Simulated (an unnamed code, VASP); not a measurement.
# SnGe2 in two plane-wave programs

Wanted: the spread between two codes on one cell, functional and k mesh. The cell is generated by rule, not measured, and may not be a known phase. The cell is taken from a series of runs on this material, whose earlier steps may have relaxed, scaled, displaced or heated it; both programs get it as it stands.

Method: plane waves, with VASP 6.6.1 beside it; PBEsol, in the unnamed code.

The structure was built from a prototype and need not be the compound's stable phase.

## Step 1: Starting point

Symmetry: R-3m, No. 166, trigonal system. Conventional cell: a = 8.409 Å, b = 8.409 Å, c = 20.597 Å, α = 90.00°, β = 90.00°, γ = 120.00°. Sn has 4 Ge at 2.57 to 2.58 Å nearest. Nearest to Sn lie 4 Ge at 2.57 to 2.58 Å. Nearest to Ge lie 2 Sn at 2.57 to 2.58 Å. Nearest to Ge lie 2 Sn at 2.57 to 2.58 Å. Farther neighbours are not listed.

## Step 2: VASP: single point, PBEsol, pair 1

A single point takes one fixed geometry, so differences don't come from the geometry; what else differs is listed under the comparison.

Lines of VASP's logs that name or quote its potential files are left out.

Contents of INCAR:

```
SYSTEM = SnGe2
PREC = Accurate
ENCUT = 500
EDIFF = 1E-06
NELM = 120
ISMEAR = 1
SIGMA = 0.2
LREAL = .FALSE.
ALGO = Normal
GGA = PS
NBANDS = 104
LORBIT = 11
LWAVE = .FALSE.
LCHARG = .FALSE.
ISIF = 2
LASPH = .TRUE.
GGA_COMPAT = .FALSE.
KPAR = 2
```

Contents of POSCAR:

```
SnGe2
1.0
    5.9457589544      5.9457589544      0.0000000000
    5.9457589544      0.0000000000      5.9457589544
    5.9457589544      0.0000000000     -5.9457589544
Sn Ge
4 8
Direct
    0.0011683262      0.4994158370      0.5005841630
    0.9988316740      0.0005841630      0.9994158370
    0.4988316740      0.2505841630      0.7494158370
    0.5011683262      0.7494158370      0.2505841630
    0.2524656011      0.1221233410      0.8778766590
    0.2475343991      0.6278766590      0.3721233410
    0.7491778841      0.1254110580      0.8745889420
    0.7508221161      0.6245889420      0.3754110580
    0.2524656011      0.6254110580      0.8778766590
    0.2475343991      0.1245889420      0.3721233410
    0.7557533181      0.1221233410      0.3745889420
    0.7442466821      0.6278766590      0.8754110580
```

Contents of KPOINTS:

```
Automatic mesh
0
Gamma
6 6 6
0 0 0
```

The projector-augmented-wave data sets are Sn_d and Ge_d (PBE family, release 64).

Command:

```console
$ mpirun -np 2 vasp_std
```

Numbers of over 12 decimals in the logs are rounded to 6 here.

What it wrote:

```text
[banner, memory and clock lines left out]
running    2 mpi-ranks, on    1 nodes
 distrk:  each k-point on    1 cores,    2 groups
 distr:  one band on    1 cores,    1 groups

 POSCAR found type information on POSCAR SnGe
 POSCAR found :  2 types and      12 ions
|                                                                             |
|               ----> ADVICE to this user running VASP <----                  |
|                                                                             |
|     You enforced a specific xc type in the INCAR file but a different       |
|     [... a line on the potential file left out ...]
|     I HOPE YOU KNOW WHAT YOU ARE DOING!                                     |
|                                                                             |

 LDA part: xc-table for (Slater+PW92), standard interpolation
 POSCAR, INCAR and KPOINTS ok, starting setup
 FFT: planning ... GRIDC
 FFT: planning ... GRID_SOFT
 FFT: planning ... GRID
 WAVECAR not read
 entering main loop
       N       E                     dE             d eps       ncg     rms          rms(c)
DAV:   1     0.220310287089E+04    0.22031E+04   -0.75469E+04  8360   0.332E+03
DAV:   2     0.492781176817E+03   -0.17103E+04   -0.16386E+04  6656   0.105E+03
DAV:   3     0.140938636897E+02   -0.47869E+03   -0.46482E+03  6920   0.285E+02
DAV:   4    -0.405063386728E+02   -0.54600E+02   -0.52998E+02  7600   0.106E+02
DAV:   5    -0.429878516295E+02   -0.24815E+01   -0.24563E+01  7288   0.240E+01    0.678E+00
DAV:   6    -0.426884008416E+02    0.29945E+00   -0.11889E+00  9368   0.486E+00    0.339E+00
DAV:   7    -0.425402435009E+02    0.14816E+00   -0.33634E-01  8104   0.256E+00    0.501E-01
DAV:   8    -0.425423081864E+02   -0.20647E-02   -0.53524E-02  8792   0.987E-01    0.224E-01
DAV:   9    -0.425423662725E+02   -0.58086E-04   -0.34370E-03  8344   0.321E-01    0.108E-01
DAV:  10    -0.425423958429E+02   -0.29570E-04   -0.48899E-04  7840   0.330E-01    0.329E-02
DAV:  11    -0.425424124071E+02   -0.16564E-04   -0.11896E-04  7992   0.101E-01    0.115E-02
DAV:  12    -0.425424186653E+02   -0.62582E-05   -0.43840E-05  8280   0.602E-02    0.604E-03
DAV:  13    -0.425424192732E+02   -0.60793E-06   -0.61691E-06  5376   0.289E-02
   1 F= -.42542419E+02 E0= -.42539706E+02  d E =-.814052E-02
```

Parts of OUTCAR (step 2):

```text
ion  position               nearest neighbor table
   1  0.001  0.499  0.501-   6 2.57  10 2.57  12 2.57   8 2.58
   2  0.999  0.001  0.999-   7 2.57   9 2.58  11 2.58   5 2.58
   3  0.499  0.251  0.749-   5 2.57   9 2.57  11 2.57   7 2.58
   4  0.501  0.749  0.251-   8 2.57  10 2.58  12 2.58   6 2.58
   5  0.252  0.122  0.878-   3 2.57   2 2.58
   6  0.248  0.628  0.372-   1 2.57   4 2.58
   7  0.749  0.125  0.875-   2 2.57   3 2.58
   8  0.751  0.625  0.375-   4 2.57   1 2.58
   9  0.252  0.625  0.878-   3 2.57   2 2.58
  10  0.248  0.125  0.372-   1 2.57   4 2.58
  11  0.756  0.122  0.375-   3 2.57   2 2.58
  12  0.744  0.628  0.875-   1 2.57   4 2.58

  LATTYP: Found a face centered cubic cell.
 ALAT       =    11.8915179088

 Subroutine GETGRP returns: Found 12 space group operations
 (whereof  6 operations were pure point group operations)

The static configuration has the point symmetry C_3v.
 The point group associated with its full space group is D_3d.

 Found     32 irreducible k-points:

   k-points           NKPTS =     32   k-points in BZ     NKDIM =     32   number of bands    NBANDS=    104

   dimension x,y,z NGX =    64 NGY =   64 NGZ =   64
   dimension x,y,z NGXF=   128 NGYF=  128 NGZF=  128

   ENCUT  =  500.0 eV  36.75 Ry    6.06 a.u.  15.33 15.33 15.33*2*pi/ulx,y,z

   NELECT =     168.0000    total number of electrons

 k-points in reciprocal lattice and weights: Automatic mesh
   0.00000000  0.00000000  0.00000000       0.005
   0.16666667  0.00000000  0.00000000       0.028
   0.33333333  0.00000000  0.00000000       0.028
   0.50000000  0.00000000  0.00000000       0.014
   0.00000000  0.16666667  0.00000000       0.028
  -0.16666667  0.00000000 -0.16666667       0.009
   0.33333333  0.16666667  0.00000000       0.056
   0.33333333  0.00000000  0.16666667       0.028
  -0.16666667 -0.33333333  0.16666667       0.028
[...]
0.50000000 -0.16666667  0.33333333       0.028
  -0.16666667 -0.33333333  0.50000000       0.028

 average (electrostatic) potential at core
       1-104.2244       2-104.2242       3-104.2244       4-104.2242       5 -76.5432
       6 -76.5432       7 -76.5458       8 -76.5458       9 -76.5432      10 -76.5432
      11 -76.5432      12 -76.5432

 E-fermi :   2.7179

 k-point     1 :       0.0000    0.0000    0.0000
  band No.  band energies     occupation
    ...
     79       1.0285      2.00000
     80       1.0285      2.00000
     81       2.5075      2.05942
     82       2.5082      2.05889
     83       2.5082      2.05889
     84       3.3706     -0.00004
     85       3.3706     -0.00004
     86       3.3712     -0.00004
     87       4.1524     -0.00000
     88       4.1524     -0.00000
    ...

 k-point     2 :       0.1667    0.0000    0.0000
  band No.  band energies     occupation
    ...
     78       1.1277      2.00000
     79       1.1684      2.00000
     80       1.2476      2.00000
     81       2.2531      2.00490
     82       2.2533      2.00492
     83       3.0344     -0.04773
     84       3.0828     -0.02700
     85       3.0910     -0.02408
     86       3.0936     -0.02319
     87       3.6021     -0.00000
    ...

 k-point     3 :       0.3333    0.0000    0.0000
  band No.  band energies     occupation
    ...
     80       1.6308      2.00000
     81       1.6351      2.00000
     82       2.1530      2.00048
     83       2.4855      2.06959
     84       2.5064      2.06019
     85       2.9288     -0.05983
     86       2.9367     -0.06470
     87       3.6121     -0.00000
     88       3.6408     -0.00000
     89       3.6477     -0.00000
    ...

  Total        0.0456758      0.0456758      0.0456758      0.0019632     -0.0019632     -0.0019632
  in kB        0.1740784      0.1740784      0.1740784      0.0074819     -0.0074819     -0.0074819
  external PRESSURE =       0.1740784 kB  Pullay stress =       0.0000000 kB

  energy-cutoff  :      500.00
  volume of cell :      420.39
      direct lattice vectors                 reciprocal lattice vectors
     5.945758954  5.945758954  0.000000000     0.000000000  0.168187107  0.000000000
     5.945758954  0.000000000  5.945758954     0.084093554 -0.084093554  0.084093554
     5.945758954  0.000000000 -5.945758954     0.084093554 -0.084093554 -0.084093554

 POSITION                                       TOTAL-FORCE (eV/Angst)
 -----------------------------------------------------------------------------------
      5.95271      0.00695     -0.00695         0.044432      0.044432     -0.044432
     11.88457      5.93881     -5.93881        -0.041483     -0.041483      0.041483
      8.91169      2.96593     -2.96593        -0.044432     -0.044432      0.044432
      8.92559      2.97983      2.96593         0.041483      0.041483     -0.041483
      7.44686      1.50110     -4.49353         0.059814      0.059814     -0.144591
      7.41754      1.47178      1.52065        -0.059814     -0.059814      0.144591
     10.40019      4.45443     -4.45443        -0.023817     -0.023817      0.023817
     10.40997      4.46421      1.48155         0.023817      0.023817     -0.023817
     10.43929      1.50110     -1.50110         0.144591      0.059814     -0.059814
      4.42511      1.47178     -1.47178        -0.144591     -0.059814      0.059814
      7.44686      4.49353     -1.50110         0.059814      0.144591     -0.059814
     13.36330      4.42511     -1.47178        -0.059814     -0.144591      0.059814
 -----------------------------------------------------------------------------------
    total drift:                               -0.000001     -0.000001     -0.000004

  FREE ENERGIE OF THE ION-ELECTRON SYSTEM (eV)
  ---------------------------------------------------
  free  energy   TOTEN  =       -42.5424192732 eV

  energy  without entropy=      -42.5342787563  energy(sigma->0) =      -42.53970577

 total charge
# of ion       s       p       d       tot
------------------------------------------
    1        1.215   1.159  10.025  12.399
    2        1.215   1.159  10.025  12.399
    3        1.215   1.159  10.025  12.399
    4        1.215   1.159  10.025  12.399
    5        1.259   0.928   9.981  12.168
    6        1.259   0.928   9.981  12.168
    7        1.259   0.929   9.981  12.169
    8        1.259   0.929   9.981  12.169
    9        1.259   0.928   9.981  12.168
   10        1.259   0.928   9.981  12.168
   11        1.259   0.928   9.981  12.168
   12        1.259   0.928   9.981  12.168
--------------------------------------------------
tot         14.931  12.063 119.950 146.944

[... 3 further parts left out ...]
```

The run ends at a pressure of 0.02 GPa, with forces up to 0.17 eV/Å.

## Step 3: unnamed code: single point, PBEsol, pair 1

The unnamed code runs on its default PAW (the set named soft_2) files.

The same cell, functional, mesh and smearing now go to the unnamed code, which takes its cutoff from its data sets.

Contents of input.yaml:

```yaml
crystal:
  lattice:
    - [5.9457589544, 5.9457589544, 0.0]
    - [5.9457589544, 0.0, 5.9457589544]
    - [5.9457589544, 0.0, -5.9457589544]
  atoms:
    - { symbol: Sn, position: [0.0011683261, 0.499415837, 0.500584163] }
    - { symbol: Sn, position: [-0.0011683261, 0.000584163, 0.999415837] }
    - { symbol: Sn, position: [0.4988316739, 0.250584163, 0.749415837] }
    - { symbol: Sn, position: [0.5011683261, 0.749415837, 0.250584163] }
    - { symbol: Ge, position: [0.252465601, 0.122123341, 0.877876659] }
    - { symbol: Ge, position: [0.247534399, 0.627876659, 0.372123341] }
    - { symbol: Ge, position: [0.749177884, 0.125411058, 0.874588942] }
    - { symbol: Ge, position: [0.750822116, 0.624588942, 0.375411058] }
    - { symbol: Ge, position: [0.252465601, 0.625411058, 0.877876659] }
    - { symbol: Ge, position: [0.247534399, 0.124588942, 0.372123341] }
    - { symbol: Ge, position: [0.755753318, 0.122123341, 0.374588942] }
    - { symbol: Ge, position: [0.744246682, 0.627876659, 0.875411058] }
kpoints:
  mp_grid: { grid: [6, 6, 6] }
hamiltonian:
  xc: pbesol
scf:
  occupations: { method: methfessel_paxton, width: 0.2 }
output:
  forces: true
  stress: true
  eigenvalues: true
```

Command:

```console
$ dft run input.yaml --threads 8 --pin off --max-ram 14336MiB --backend cpu --events-out ev --progress --plain --runs-dir out
```

What it wrote:

```text
Engine: dft, aarch64-unknown-linux-gnu
Pseudopotentials: kind: paw
Pseudopotential: Sn, paw, valence charge 14, recommended cutoff 420 eV (normal), Sn.paw
Pseudopotential: Ge, paw, valence charge 14, recommended cutoff 420 eV (normal), Ge.paw
Functional definition: PBEsol
  exchange = pbesol_x
  correlation = pbesol_c
Crystal: 12 atoms, lattice volume = 420.390 Å³
Basis set: ecut = 420 eV, 8099 PW (Γ), exchange–correlation on 120×120×120 points (8 copies of the dense FFT grid, shifted against one another)
Bands: 101, of which v1, the nominal top of the filled ones, is band 84 counted from 1 (83 counted from 0)
Symmetry: 12 space group operations
Space group: R-3m (ITA 166), of the structure as read, at distance tolerance 7.5e-5 Å
k-points: 32 of 216
Non-local potential: Sn, projectors of the file, l = 0: 2, l = 1: 2, l = 2: 2, l = 3: 2
Non-local potential: Ge, projectors of the file, l = 0: 2, l = 1: 2, l = 2: 3, l = 3: 1
PAW form: soft (Blöchl's): semilocal exchange-correlation on the pseudo side does not see the compensation charge
PAW frozen core: Sn, regenerated for the run's functional, and the local potential with it (the file was generated under x = pbe(κ = 0.804, μ = 0.219515), c = pbe(β = 0.066725))
PAW frozen core: Ge, regenerated for the run's functional, and the local potential with it (the file was generated under x = pbe(κ = 0.804, μ = 0.219515), c = pbe(β = 0.066725))
PAW one-centre angular grid: Sn, 590 points (default); XC on 64 Gauss nodes
PAW one-centre angular grid: Ge, 590 points (default); XC on 64 Gauss nodes
Initial density: superposition of atomic densities (neutral atoms: chi_scale 0, normalization atom), corrected by the library's trained network
Initial wavefunctions: pseudopotential atomic-orbital guess
Functional: x = pbesol(κ = 0.804, μ = 0.123457), c = pbesol(β = 0.046)
SCF iter   1: F=—  HF=-57813.120714 eV  |F-HF|=—  |Δ(HF+E_count)|=         —  Δρ=2.35e-3  dr2=3.18e-2  ethr=1.77e-3  ⟨swp⟩=6.4  Hψ=12134  notcnv=0
preconditioner: auto → LDOS  [metal: Δε(μ)=0.032 eV  Ē_g=6.692 eV  σ=0.200 eV  W_gap=0.14  n_scr=88 (ndim 8)  ℏωp=12.5 eV  f_vac=0.020  D(μ)=9.50/eV (n_scr^D=58)  β→1.0]
SCF iter   2: F=—  HF=-57813.106506 eV  |F-HF|=—  |Δ(HF+E_count)|=   1.42e-2  S|Δr|=    0.00e0  Δρ=4.80e-4  dr2=1.35e-3  ethr=1.89e-5  ⟨swp⟩=2.3  Hψ=5145  notcnv=0
SCF iter   3: F=—  HF=-57813.106555 eV  |F-HF|=—  |Δ(HF+E_count)|=   4.96e-5  S|Δr|=    0.00e0  Δρ=3.07e-4  dr2=4.94e-4  ethr=8.03e-7  ⟨swp⟩=2.0  Hψ=5791  notcnv=0
SCF iter   4: F=—  HF=-57813.106289 eV  |F-HF|=—  |Δ(HF+E_count)|=   2.67e-4  S|Δr|=    0.00e0  Δρ=1.03e-4  dr2=3.97e-5  ethr=2.94e-7  ⟨swp⟩=2.0  Hψ=5772  notcnv=0
SCF iter   5: F=—  HF=-57813.106338 eV  |F-HF|=—  |Δ(HF+E_count)|=   4.96e-5  S|Δr|=    0.00e0  Δρ=2.20e-5  dr2=3.00e-6  ethr=2.36e-8  ⟨swp⟩=2.0  Hψ=5768  notcnv=0
SCF iter   6: F=—  HF=-57813.106338 eV  |F-HF|=—  |Δ(HF+E_count)|=   6.46e-7  S|Δr|=    0.00e0  Δρ=8.55e-6  dr2=3.05e-7  ethr=1.79e-9  ⟨swp⟩=2.0  Hψ=4527  notcnv=0
SCF iter   7: F=-57813.106338 eV  HF=-57813.106338 eV  |F-HF|=3.50e-8  |Δ(HF+E_count)|=   5.69e-8  S|Δr|=    0.00e0  Δρ=2.86e-6  dr2=4.46e-8  ethr=5.95e-11  ⟨swp⟩=11.0  Hψ=14750  notcnv=0
SCF 1 converged in 7 iterations: F = -57813.106338 eV  dr2 = 4.46e-8
  greatest PAW one-centre occupation: 0.998 electrons in one spin orbital (limit 2), on the Ge atom at site 7 (counted from 0), in its partial waves of l = 2
SCF converged after 7 iterations
Stability not checked: this state was not tested for a lower state beside it, because cold or Methfessel-Paxton smearing, or corrected tetrahedra, fill the levels in a way that the test cannot read (fill_not_monotonic; see scf.lower_state_search)
Free energy (F): -57813.106338 eV
Harris-Foulkes:  -57813.106338 eV  (|F-HF|=3.50e-8)
Internal energy: -57813.098198 eV  (E = F + TS)
E sigma→0 (E₀):  -57813.104303 eV
Entropy (-TS):   -0.008139 eV (-0.678 meV/atom)
Fermi energy:    4.979701 eV
--- Per-component energies (eV) ---
  E_band       = -2246.963378
  E_kinetic    = 1618.536790
  E_local      = -27285.991906  (includes V_loc(G=0)·N_el)
  E_nonlocal   = 3211.354474
  E_hartree    = 12483.151628
  E_xc         = -2101.620444
  E_vxc        = -884.364085  (∫ρ·V_xc dr)
  E_paw        = -32065.053188  (= ΣΔE_a)
  E_vpaw       = -3872.832486  (= ΣTr[D̂ρ^β])
  E_aug_tail   = 0.003172  (compensation charges beyond the density's cutoff)
  E_ewald      = -13681.961574
  E_core_change = 8.482849  (= ΣΔE_core)
  E_smearing   = -0.008139  (= −TS)
  E_closure    = 0.000000  (closes the sum)
  Σ components = -57813.106338   (vs F -57813.106338, Δ=0.00e0)
--- Forces (eV/Å), atoms counted from 1 ---
  atom   1  Sn     0.04471180     0.04471180    -0.04471180
  atom   2  Sn    -0.04175959    -0.04175959     0.04175959
  atom   3  Sn    -0.04471180    -0.04471180     0.04471180
  atom   4  Sn     0.04175959     0.04175959    -0.04175959
  atom   5  Ge     0.05987731     0.05987731    -0.14453357
  atom   6  Ge    -0.05987731    -0.05987731     0.14453357
  atom   7  Ge    -0.02468583    -0.02468583     0.02468583
  atom   8  Ge     0.02468583     0.02468583    -0.02468583
  atom   9  Ge     0.14453357     0.05987731    -0.05987731
  atom  10  Ge    -0.14453357    -0.05987731     0.05987731
  atom  11  Ge     0.05987731     0.14453357    -0.05987731
  atom  12  Ge    -0.05987731    -0.14453357     0.05987731
  max |Σ_I F_I| component: 6.25e-17 eV/Å
--- Stress (GPa, compression-positive) ---
        0.095263       0.001049      -0.001049
        0.001049       0.095263      -0.001049
       -0.001049      -0.001049       0.095263
  P = ⅓ Tr σ = 0.0953 GPa (0.953 kbar)
--- Band table (eV; the first three rows and the last of 32) ---
  k-point 0: bands = [... 80 lower, 4.7700, 4.7707, 4.7707, 5.6335, 5.6335, 5.6342, 6.4140, 6.4140, ... 13 higher]
  k-point 1: bands = [... 80 lower, 4.6704, 4.6705, 4.9786, 5.3083, 5.3093, 5.6884, 5.9597, 6.2045, ... 13 higher]
  k-point 2: bands = [... 80 lower, 4.3833, 4.3898, 4.9113, 5.0270, 5.0299, 5.0667, 5.6536, 5.6555, ... 13 higher]
  k-point 31: bands = [... 80 lower, 4.0128, 4.0128, 4.7333, 4.7709, 5.0920, 5.0920, 5.2482, 5.2482, ... 13 higher]
```

Run time: 19 s. Hardware: 8 threads of Arm Neoverse N1, shared host; peak memory 2.5 GiB.

In the SCF lines HF is the Harris–Foulkes energy and dr2 the Hartree energy of the density residual, in eV; the loop may stop once dr2 is under the threshold and the program's other checks hold. Hψ counts applications of the Hamiltonian.

The run ends at a pressure of 0.10 GPa, with forces up to 0.17 eV/Å.

## Step 4: Comparison

Known differences besides the potentials themselves: the cutoff is 420 eV in the unnamed code and 500 eV in VASP; the unnamed code makes its cores anew for this functional, VASP keeps those of its PBE data sets. Total energies have different zeros and are not compared.

Compared:

```tsv
quantity	unnamed code	VASP	difference
pressure (GPa)	0.10	0.02	+0.08
```

Forces on 10 of the 12 atoms, those with the largest forces and the largest differences (eV/Å; atoms numbered as in POSCAR):

```tsv
atom	unnamed code x, y, z	VASP x, y, z
Sn1	0.045, 0.045, -0.045	0.044, 0.044, -0.044
Sn3	-0.045, -0.045, 0.045	-0.044, -0.044, 0.044
Ge5	0.060, 0.060, -0.145	0.060, 0.060, -0.145
Ge6	-0.060, -0.060, 0.145	-0.060, -0.060, 0.145
Ge7	-0.025, -0.025, 0.025	-0.024, -0.024, 0.024
Ge8	0.025, 0.025, -0.025	0.024, 0.024, -0.024
Ge9	0.145, 0.060, -0.060	0.145, 0.060, -0.060
Ge10	-0.145, -0.060, 0.060	-0.145, -0.060, 0.060
Ge11	0.060, 0.145, -0.060	0.060, 0.145, -0.060
Ge12	-0.060, -0.145, 0.060	-0.060, -0.145, 0.060
```

The forces differ by 0.4 meV/Å r.m.s., which is 0.5 % of the r.m.s. force of 0.073 eV/Å (both taken over all components).

(Continued in part 2 of 2.)

[Lines on the potential files, build, host, timing and source positions are cut from VASP's logs without a mark.]

[Logs are printed without paths, hosts, clocks, repeated set-up lines and the standing remarks that a program may print on its own settings, such as how far it seeks lower states.]

[Hosts, paths, dates, database ids (printed as entryN), source tags and the programs' standing remarks are cut or masked in the printed files.]

[VASP runs that did not converge can be left out without a line of their own.]
